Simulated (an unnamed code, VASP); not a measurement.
# Cross-check of Ta2NCl2 (Ta2NCl2 MXene bilayer, AA) between VASP and the unnamed code, part 2 of 2

One calculation is typed for both programs; each brings its own data sets. How far apart do they land? The structure shown is the end of the unnamed-code relaxation below.

VASP 6.6.1 and the unnamed code.

So far: Starting point; the unnamed code: relaxation, PBE with D3(BJ).

### Step 3. VASP: single point, PBE with D3(BJ)

Level of this step: PBE with D3(BJ), zero-moment start; plane waves and PAW (Cl, Ta_pv, N) (VASP).

The same cell, functional, mesh and smearing now go to VASP, with its own data sets.

Lines of VASP's logs that name or quote its potential files are left out.

The input, INCAR:

```
SYSTEM = Ta2NCl2
PREC = Accurate
ENCUT = 520
EDIFF = 1E-06
NELM = 200
ISMEAR = -1
SIGMA = 0.05
LREAL = .FALSE.
ALGO = Normal
GGA = PE
IVDW = 12
NBANDS = 56
ISPIN = 2
MAGMOM = -0 -0 0 0 0 -0 0 -0 0 -0
LASPH = .TRUE.
LMAXMIX = 4
LORBIT = 11
LWAVE = .FALSE.
LCHARG = .FALSE.
ISIF = 2
LDIPOL = .TRUE.
IDIPOL = 3
DIPOL = 0.5 0.5 0.5
LVHAR = .TRUE.
GGA_COMPAT = .FALSE.
NELMDL = -8
KPAR = 2
```

The input, POSCAR:

```
Ta2NCl2
1.0
    3.0435633479      0.0000000000      0.0000000000
   -1.5217816739      2.6358031773      0.0000000000
    0.0000000000      0.0000000000     61.4179004546
Cl Ta N
4 4 2
Direct
    0.3333333333      0.6666666667      0.3707908280
    0.6666666667      0.3333333333      0.4750463263
    0.3333333333      0.6666666667      0.5249536734
    0.6666666667      0.3333333333      0.6292091719
    0.6666666667      0.3333333333      0.4008822781
    0.3333333333      0.6666666667      0.4450642014
    0.6666666667      0.3333333333      0.5549357977
    0.3333333333      0.6666666667      0.5991177226
    0.0000000000      0.0000000000      0.4229838296
    0.0000000000      0.0000000000      0.5770161711
```

The input, KPOINTS:

```
Automatic mesh
0
Gamma
12 12 1
0 0 0
```

The projector-augmented-wave data sets are Cl, Ta_pv and N (PBE family, release 64).

On the command line:

```
$ mpirun -np 2 vasp_std
```

Numbers of over 12 decimals in the logs are rounded to 6 here.

Output:

```text
[banner, memory and clock lines left out]
running    2 mpi-ranks, on    1 nodes
 distrk:  each k-point on    1 cores,    2 groups
 distr:  one band on    1 cores,    1 groups

 POSCAR found type information on POSCAR ClTaN
 POSCAR found :  3 types and      10 ions
 LDA part: xc-table for (Slater+PW92), standard interpolation
|                                                                             |
|           W    W    AA    RRRRR   N    N  II  N    N   GGGG   !!!           |
|           W    W   A  A   R    R  NN   N  II  NN   N  G    G  !!!           |
|           W    W  A    A  R    R  N N  N  II  N N  N  G       !!!           |
|           W WW W  AAAAAA  RRRRR   N  N N  II  N  N N  G  GGG   !            |
|           WW  WW  A    A  R   R   N   NN  II  N   NN  G    G                |
|           W    W  A    A  R    R  N    N  II  N    N   GGGG   !!!           |
|                                                                             |
|     One of the lattice vectors is very long (>50 A), but AMIN is rather     |
|     large. This can spoil convergence since charge sloshing might occur     |
|     along the long lattice vector. If problems with convergence are         |
|     observed, try to decrease AMIN to a smaller value (e.g. 0.01).          |
|     Note: This warning only applies if the self-consistency cycle is        |
|     used.                                                                   |
|                                                                             |

 POSCAR, INCAR and KPOINTS ok, starting setup
 FFT: planning ... GRIDC
 FFT: planning ... GRID_SOFT
 FFT: planning ... GRID
 WAVECAR not read
 entering main loop
       N       E                     dE             d eps       ncg     rms          rms(c)
DAV:   1     0.727822517520E+03    0.72782E+03   -0.39853E+04  5192   0.120E+03
DAV:   2    -0.505994920516E+01   -0.73288E+03   -0.70865E+03  5648   0.297E+02
DAV:   3    -0.838029922110E+02   -0.78743E+02   -0.76951E+02  5248   0.912E+01
DAV:   4    -0.867630872831E+02   -0.29601E+01   -0.29110E+01  5464   0.191E+01
DAV:   5    -0.868527094911E+02   -0.89622E-01   -0.89340E-01  5504   0.318E+00
DAV:   6    -0.868558417812E+02   -0.31323E-02   -0.31309E-02  5584   0.616E-01
DAV:   7    -0.868559738099E+02   -0.13203E-03   -0.13201E-03  5808   0.125E-01
DAV:   8    -0.868559793557E+02   -0.55458E-05   -0.55452E-05  5456   0.251E-02    0.413E+01
DAV:   9    -0.790433266894E+02    0.78127E+01   -0.35698E+01  5520   0.247E+01    0.193E+01
DAV:  10    -0.787192272196E+02    0.32410E+00   -0.33909E+00  5312   0.960E+00    0.818E+00
DAV:  11    -0.793026286186E+02   -0.58340E+00   -0.39703E+00  5336   0.105E+01    0.346E+00
DAV:  12    -0.786593602200E+02    0.64327E+00   -0.25528E+00  5376   0.693E+00    0.133E+00
DAV:  13    -0.786040558807E+02    0.55304E-01   -0.27541E-01  5288   0.253E+00    0.793E-01
DAV:  14    -0.786038507842E+02    0.20510E-03   -0.45112E-02  5152   0.904E-01    0.454E-01
[...]
DAV:  22    -0.786040719957E+02   -0.80771E-04   -0.10037E-05  4400   0.872E-03    0.471E-03
DAV:  23    -0.786041023213E+02   -0.30326E-04   -0.15027E-06  3720   0.385E-03    0.167E-03
DAV:  24    -0.786041207649E+02   -0.18444E-04   -0.26221E-07  3280   0.183E-03    0.168E-03
DAV:  25    -0.786041488616E+02   -0.28097E-04   -0.94951E-07  3472   0.257E-03    0.111E-03
DAV:  26    -0.786041506375E+02   -0.17760E-05   -0.54007E-08  2944   0.106E-03    0.799E-04
DAV:  27    -0.786041563164E+02   -0.56789E-05   -0.44250E-08  2928   0.733E-04    0.579E-04
DAV:  28    -0.786041646772E+02   -0.83608E-05   -0.19863E-07  3264   0.742E-04    0.279E-04
DAV:  29    -0.786041653014E+02   -0.62423E-06   -0.17855E-08  2672   0.406E-04
   1 F= -.82269013E+02 E0= -.82253082E+02  d E =-.318615E-01  mag=    -0.0000
```

Parts of OUTCAR (step 3):

```text
ion  position               nearest neighbor table
   1  0.333  0.667  0.371-   5 2.55   5 2.55   5 2.55
   2  0.667  0.333  0.475-   6 2.55   6 2.55   6 2.55
   3  0.333  0.667  0.525-   7 2.55   7 2.55   7 2.55
   4  0.667  0.333  0.629-   8 2.55   8 2.55   8 2.55
   5  0.667  0.333  0.401-   9 2.22   9 2.22   9 2.22   1 2.55   1 2.55   1 2.55   6 3.23   6 3.23
                             6 3.23
   6  0.333  0.667  0.445-   9 2.22   9 2.22   9 2.22   2 2.55   2 2.55   2 2.55   5 3.23   5 3.23
                             5 3.23
   7  0.667  0.333  0.555-  10 2.22  10 2.22  10 2.22   3 2.55   3 2.55   3 2.55   8 3.23   8 3.23
                             8 3.23
   8  0.333  0.667  0.599-  10 2.22  10 2.22  10 2.22   4 2.55   4 2.55   4 2.55   7 3.23   7 3.23
                             7 3.23
   9  0.000  0.000  0.423-   6 2.22   6 2.22   6 2.22   5 2.22   5 2.22   5 2.22
  10  0.000  0.000  0.577-   7 2.22   7 2.22   7 2.22   8 2.22   8 2.22   8 2.22

  LATTYP: Found a hexagonal cell.
 ALAT       =     3.0435633479
 C/A-ratio  =    20.1796031277

 Subroutine GETGRP returns: Found 12 space group operations
 (whereof 12 operations were pure point group operations)

The static configuration has the point symmetry D_3d.

 Found     19 irreducible k-points:

   k-points           NKPTS =     19   k-points in BZ     NKDIM =     19   number of bands    NBANDS=     56

   dimension x,y,z NGX =    24 NGY =   24 NGZ =  480
   dimension x,y,z NGXF=    48 NGYF=   48 NGZF=  960

   ENCUT  =  520.0 eV  38.22 Ry    6.18 a.u.   5.66  5.66114.20*2*pi/ulx,y,z

   NELECT =      82.0000    total number of electrons

 k-points in reciprocal lattice and weights: Automatic mesh
   0.00000000  0.00000000  0.00000000       0.007
   0.08333333 -0.00000000  0.00000000       0.042
   0.16666667 -0.00000000  0.00000000       0.042
   0.25000000 -0.00000000  0.00000000       0.042
   0.33333333  0.00000000  0.00000000       0.042
   0.41666667 -0.00000000  0.00000000       0.042
   0.50000000 -0.00000000  0.00000000       0.021
   0.08333333  0.08333333  0.00000000       0.042
   0.16666667  0.08333333  0.00000000       0.083
[...]
0.33333333  0.25000000  0.00000000       0.083
   0.33333333  0.33333333  0.00000000       0.014

 dipolmoment           0.000000      0.000000      0.000000 electrons x Angstroem

 average (electrostatic) potential at core
       1 -98.1725       2 -98.2184       3 -98.2184       4 -98.1725       5 -44.2113
       6 -44.2084       7 -44.2084       8 -44.2113       9 -70.7010      10 -70.7010

 E-fermi :  -0.1204

 spin component 1
 k-point     1 :       0.0000    0.0000    0.0000
  band No.  band energies     occupation
    ...
     40      -0.8818      1.00000
     41      -0.8742      1.00000
     42      -0.8742      1.00000
     43      -0.2655      0.94797
     44      -0.2251      0.89023
     45       0.6555      0.00000
     46       0.6555      0.00000
     47       0.6584      0.00000
     48       0.6584      0.00000
     49       1.1037      0.00000
    ...

 k-point     2 :       0.0833   -0.0000    0.0000
  band No.  band energies     occupation
    ...
     38      -2.7714      1.00000
     39      -1.2767      1.00000
     40      -1.2518      1.00000
     41      -0.6987      0.99999
     42      -0.6906      0.99999
     43      -0.0841      0.32621
     44      -0.0228      0.12427
     45       0.4156      0.00002
     46       0.4206      0.00002
     47       0.7426      0.00000
    ...

 k-point     3 :       0.1667   -0.0000    0.0000
  band No.  band energies     occupation
    ...
     38      -2.6547      1.00000
     39      -1.7529      1.00000
     40      -1.6305      1.00000
     41      -0.1646      0.70753
     42      -0.1566      0.67348
     43      -0.0882      0.34428
     44      -0.0151      0.10856
     45       0.0317      0.04557
     46       0.1098      0.00991
     47       0.9755      0.00000
    ...

 k-point     4 :       0.2500   -0.0000    0.0000
  band No.  band energies     occupation
    ...
     38      -3.1756      1.00000
     39      -1.2790      1.00000
     40      -1.1431      1.00000
     41      -0.4154      0.99727
     42      -0.3696      0.99320
     43       0.1464      0.00479
     44       0.3576      0.00007
     45       0.6871      0.00000
     46       0.6952      0.00000
     47       1.4099      0.00000
    ...

 k-point     5 :       0.3333    0.0000    0.0000
  band No.  band energies     occupation
    ...
     36      -4.3546      1.00000
     37      -3.8184      1.00000
     38      -3.7724      1.00000
     39      -1.0698      1.00000
     40      -1.0420      1.00000
     41       0.0655      0.02372
     42       0.2327      0.00086
     43       0.6964      0.00000
     44       0.9580      0.00000
     45       1.6477      0.00000
    ...

 k-point     6 :       0.4167   -0.0000    0.0000
  band No.  band energies     occupation
    ...
     36      -4.4237      1.00000
     37      -4.2234      1.00000
     38      -4.1823      1.00000
     39      -1.2779      1.00000
     40      -1.2562      1.00000
     41       1.1270      0.00000
     42       1.3109      0.00000
     43       1.5266      0.00000
     44       1.7870      0.00000
     45       2.0563      0.00000
    ...

 Edisp (eV)   -3.66485

  Total       0.16714     0.16714     0.32210     0.00000     0.00000    -0.00000
  in kB       0.54351     0.54351     1.04739     0.00000     0.00000    -0.00000
  external pressure =        0.71 kB  Pullay stress =        0.00 kB

  energy-cutoff  :      520.00
  volume of cell :      492.71
      direct lattice vectors                 reciprocal lattice vectors
     3.043563348  0.000000000  0.000000000     0.328562243  0.189695499  0.000000000
    -1.521781674  2.635803177  0.000000000     0.000000000  0.379390999  0.000000000
     0.000000000  0.000000000 61.417900455     0.000000000  0.000000000  0.016281898

 POSITION                                       TOTAL-FORCE (eV/Angst)
 -----------------------------------------------------------------------------------
     -0.00000      1.75720     22.77319        -0.000000      0.000000     -0.024014
      1.52178      0.87860     29.17635        -0.000000      0.000000      0.025026
     -0.00000      1.75720     32.24155        -0.000000     -0.000000     -0.025026
      1.52178      0.87860     38.64471         0.000000     -0.000000      0.024014
      1.52178      0.87860     24.62135         0.000000     -0.000000     -0.019830
     -0.00000      1.75720     27.33491        -0.000000      0.000000      0.018024
      1.52178      0.87860     34.08299        -0.000000     -0.000000     -0.018024
     -0.00000      1.75720     36.79655        -0.000000      0.000000      0.019830
      0.00000      0.00000     25.97878        -0.000000      0.000000      0.000440
      0.00000      0.00000     35.43912        -0.000000     -0.000000     -0.000440
 -----------------------------------------------------------------------------------
    total drift:                                0.000000     -0.000000     -0.000001

  FREE ENERGIE OF THE ION-ELECTRON SYSTEM (eV)
  ---------------------------------------------------
  free  energy   TOTEN  =       -82.2690126195 eV

  energy  without entropy=      -82.2371511659  energy(sigma->0) =      -82.25308189

 vacuum level on the upper side and lower side of the slab         3.457         3.457

 total charge
# of ion       s       p       d       tot
------------------------------------------
    1        1.610   3.529   0.000   5.139
    2        1.611   3.531   0.000   5.142
    3        1.611   3.531   0.000   5.142
    4        1.610   3.529   0.000   5.139
    5        0.261   6.166   2.451   8.877
    6        0.261   6.167   2.455   8.882
    7        0.261   6.167   2.455   8.882
    8        0.261   6.166   2.451   8.877
    9        1.225   2.508   0.000   3.732
   10        1.225   2.508   0.000   3.732
--------------------------------------------------
tot          9.935  43.801   9.812  63.548

 magnetization (x)
# of ion       s       p       d       tot
------------------------------------------
    1        0.000   0.000   0.000   0.000
    2        0.000   0.000   0.000   0.000
    3        0.000   0.000   0.000   0.000
    4        0.000   0.000   0.000   0.000
    5       -0.000   0.000  -0.000  -0.000
    6       -0.000  -0.000  -0.000  -0.000
    7       -0.000  -0.000  -0.000  -0.000
    8       -0.000   0.000  -0.000  -0.000
    9       -0.000  -0.000   0.000  -0.000
   10       -0.000  -0.000   0.000  -0.000
--------------------------------------------------
tot          0.000   0.000  -0.000  -0.000

[... 2 further parts left out ...]
```

### Step 4. Comparison

Known differences besides the potentials themselves: the unnamed code cuts the interaction across the vacuum, VASP repeats the sheet with a dipole correction (LDIPOL); the data sets hold 90 valence electrons in the unnamed code (on its default PAW (the set named soft_2) files) and 82 in VASP; the cutoff is 420 eV in the unnamed code and 520 eV in VASP. Total energies have different zeros and are not compared.

The largest component of a force difference here is 24 meV/Å. Where the cell holds vacuum, a pressure given here is an average over it and none of the material.

### Step 5. Results

| Quantity | Value |
| --- | --- |
| r.m.s. force difference (single point, PBE with D3(BJ)) | 11 meV/Å |

The r.m.s. force difference is 11 meV/Å (single point, PBE with D3(BJ)), within the 12 meV/Å picked in this series as the mark of a large difference. The data sets hold unlike numbers of valence electrons (90 in the unnamed code and 82 in VASP), so part of the differences may come from the potentials. How closely two codes agree says nothing of how well the functional describes the real material.

[Lines on the potential files, build, host, timing and source positions are cut from VASP's logs without a mark.]

[Logs are printed without paths, hosts, clocks, repeated set-up lines and the standing remarks that a program may print on its own settings, such as how far it seeks lower states.]

[Hosts, paths, dates, database ids (printed as entryN), source tags and the programs' standing remarks are cut or masked in the printed files.]

[VASP runs that did not converge can be left out without a line of their own.]
